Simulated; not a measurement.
# Screening in KBaLaWO6 (F-43m), part 2 of 2

How strongly does KBaLaWO6 (F-43m) screen? Routes: perturbation theory, a sum over states and the RPA step of G0W0.

Linear response on PBE, plane waves, PAW. Known limits of the many-body steps: not at the basis limit; f levels unsure; no spin-orbit coupling.

So far. Step 2 (Response to a homogeneous field): One over ε∞ averages 0.22, near the quarter of exact exchange in PBE0. Step 3 (Independent-particle spectrum): The sum gives ε∞ = 5.07 without local fields.

## (3) Independent-particle spectrum (continued)

Level of this step: independent-particle optics on PBE, plane waves, PAW; PAW set soft_1.

Independent particles, no local fields, Gaussian width 0.2 eV. ε₁, xx=yy=zz against photon energy:

photon energy (eV), ε₁, xx=yy=zz and a bar from the least value:
```
        0        5.0 ###################
        1        5.2 ####################
        2        5.7 ######################
        3        7.5 ############################
        4        8.1 ##############################
        5        1.9 ########
        6        4.3 #################
        7        2.7 ###########
        8        1.9 ########
        9        1.0 #####
       10       -0.5 
       11        0.2 ##
       12        0.4 ###
       13        1.0 #####
       14        1.4 #######
       15        1.6 #######
       16        2.2 ##########
       17        2.7 ###########
       18        0.3 ###
       19        0.9 #####
       20        0.2 ##
       21        0.3 ###
       22       -0.3 #
       23       -0.3 #
       24       -0.2 #
       25       -0.3 #
```

## (4) RPA screening from the G0W0 run

Now the one-shot GW correction: screening in the RPA, then the self-energy of the levels asked for. This step takes PAW set soft_1 files.

This step: G0W0 on PBE, plane waves, PAW; PAW set soft_1.

input.yaml

```yaml
crystal:
  lattice:
    - [0.0, 4.34454689, 4.34454689]
    - [4.34454689, 0.0, 4.34454689]
    - [4.34454689, 4.34454689, 0.0]
  atoms:
    - { symbol: K, position: [0.25, 0.25, 0.25] }
    - { symbol: Ba, position: [0.75, 0.75, 0.75] }
    - { symbol: La, position: [0.0, 0.0, 0.0] }
    - { symbol: W, position: [0.5, 0.5, 0.5] }
    - { symbol: O, position: [0.72548586, 0.27451414, 0.27451414] }
    - { symbol: O, position: [0.27451414, 0.72548586, 0.72548586] }
    - { symbol: O, position: [0.72548586, 0.72548586, 0.27451414] }
    - { symbol: O, position: [0.27451414, 0.27451414, 0.72548586] }
    - { symbol: O, position: [0.27451414, 0.72548586, 0.27451414] }
    - { symbol: O, position: [0.72548586, 0.27451414, 0.72548586] }
kpoints:
  mp_grid: { grid: [4, 4, 4] }
hamiltonian:
  xc: pbe
  pseudopotentials: { kind: paw, paw: { folder: soft_1 } }
scf:
  occupations: { method: fixed }
gw:
  n_empty_bands: 899
  ecut_chi: 180.0
  qp_bands: [v3, c3]
  qp_kpoints: band_edges
  screening: { model: contour_deformation }
```

The run is started by

```bash
dft run input.yaml --threads 2 --pin off --max-ram 92160MiB --backend cuda --events-out ev --progress --plain --runs-dir out --devices 1 --max-vram 13GiB
```

Numbers of over 12 decimals in the logs are rounded to 6 here.

Log:

```text
GPUs: using 1 of 1 available (devices: 1).
[...]
GPU FFT provider: cuFFT
GPU libraries: cuBLAS 13.8.2, cuFFT 12.4.0, cuSOLVER 12.3.4
Crystal: 10 atoms, lattice volume = 164.007 Å³
Basis set: ecut = 420 eV, 3143 PW (Γ)
Bands: 50, of which v1, the nominal top of the filled ones, is band 40 counted from 1 (39 counted from 0)
Symmetry: 24 space group operations
[...]
k-points: 8 of 64 (time reversal used)
[...]
1    39      7.6241   -25.1168     4.4036   -20.0741  0.7173     6.9767     6.9849  root
[...]
7    40      7.5687   -25.2273     4.3580   -20.2128  0.7205     6.9035     6.9123  root
     7    41     10.9921   -14.5997    -4.5518   -19.9289  0.7694    11.7780    11.7695  root
     7    42     11.0396   -14.9450    -4.4952   -20.2446  0.7665    11.8532    11.8440  root
     7    43     11.6307   -16.5367    -4.6055   -21.9680  0.7479    12.4682    12.4565  root
[key lines of the parts left out:]
SCF converged after 10 iterations
Free energy (F): -27540.160047 eV
Fermi energy:    7.794920 eV
```

Elapsed: 72 s, on 1 × NVIDIA H100 80GB HBM3 (shared by 6 runs) with 2 threads of AMD EPYC 7R13 (Zen 3), shared host; peak memory 3 GiB.

Numbers from this step:

| Item | Value |
| --- | --- |
| bands summed | 939 |
| RPA ε∞ on this mesh (eigenvalues) | 4.418, 4.418, 4.418 |
| plane waves in the screening matrix | 893 |
| G0W0 gap on the mesh | 3.707 eV |
| k of the valence top | 0, 0, 0 |
| k of the conduction bottom | 0, -0.5, -0.5 |
| starting gap on the mesh | 2.495 eV |
| least direct G0W0 gap on the computed points | 3.744 eV |

The gap on the mesh goes from 2.50 eV to 3.71 eV, a correction of +1.21 eV. Between the two edge states, bare exchange in place of the xc potential would open the gap by 10.06 eV, and correlation takes back 8.85 eV.

Mean over the mesh in bins of 0.25 1/Å. Table of static inverse dielectric function, diagonal by length of q+G:

length of q+G (Å⁻¹), static inverse dielectric function, diagonal and a bar from the least value:
```
     0.33      0.254 
     0.57      0.295 ##
     0.77      0.340 ####
     1.26      0.468 #########
     1.50      0.530 ###########
     1.76      0.592 ##############
     2.01      0.646 ################
     2.50      0.734 ####################
     2.75      0.772 #####################
     3.00      0.804 #######################
     3.25      0.829 ########################
     3.75      0.870 #########################
     4.00      0.886 ##########################
     4.25      0.900 ###########################
     4.50      0.913 ###########################
     5.00      0.935 ############################
     5.25      0.944 ############################
     5.50      0.952 #############################
     5.74      0.959 #############################
     6.25      0.971 ##############################
     6.50      0.976 ##############################
     6.75      0.980 ##############################
```

## (5) The values together

Times are wall times on 1 × NVIDIA H100 80GB HBM3 (shared by 6 runs) with 2 threads of AMD EPYC 7R13 (Zen 3), shared host, good to a factor of about two.

```tsv
method	mesh	ε∞, low	middle	high	mean	time
perturbation theory (local fields and xc kernel)	4×4×4 (response on 64 points)	4.64	4.64	4.64	4.64	41 s
sum over states (no local fields)	6×6×6	5.07	5.07	5.07	5.07	24 s
RPA with local fields, on the GW mesh	4×4×4	4.42	4.42	4.42	4.42	72 s
```

## (6) Summary of results

```
perturbation theory (local fields and xc kernel) : 4.64, 4.64, 4.64
sum over states (no local fields)                : 5.07, 5.07, 5.07
RPA with local fields, on the GW mesh            : 4.42, 4.42, 4.42
```

Mean Born effective charge: K1 1.20, Ba2 2.76, La3 5.39, W4 7.98, O5 -2.89 e. Distinct peaks of the ε₂, xx=yy=zz stand at 4.2, 8.0, 17.4 and 19.0 eV; the one at 4.2 eV is strongest. Distinct peaks of the loss function, xx=yy=zz stand at 4.8, 11.9, 18.0, 20.9 and 24.5 eV; the one at 24.5 eV is strongest. The sum without local fields gives 5.07 in the mean against 4.64 by perturbation theory; local fields lower ε∞ and the xc kernel gives part of it back, though the sum also carries the error of its own mesh. The RPA values on the 4×4×4 mesh average 0.95 times those of perturbation theory (means 4.42 and 4.64). Without the xc kernel RPA should lie a little lower, as the mean does. PBE usually puts the gap too low, which tends to raise ε∞. Ions are clamped, so the lattice part of the static constant is not in these numbers.

[Paths, hosts, dates, memory and timing lines, banners, echoed tables and standing remarks are left out of the program output.]

[Logs are printed without paths, hosts, clocks, repeated set-up lines and the standing remarks that a program may print on its own settings, such as how far it seeks lower states.]

[Runs of the session that timed out or met a known fault of the program may be left out.]

[Cells called generated may have been cut or substituted from an entry of the Crystallography Open Database or the Materials Project.]

[Hosts, paths, dates, database ids (printed as entryN), source tags and the programs' standing remarks are cut or masked in the printed files.]
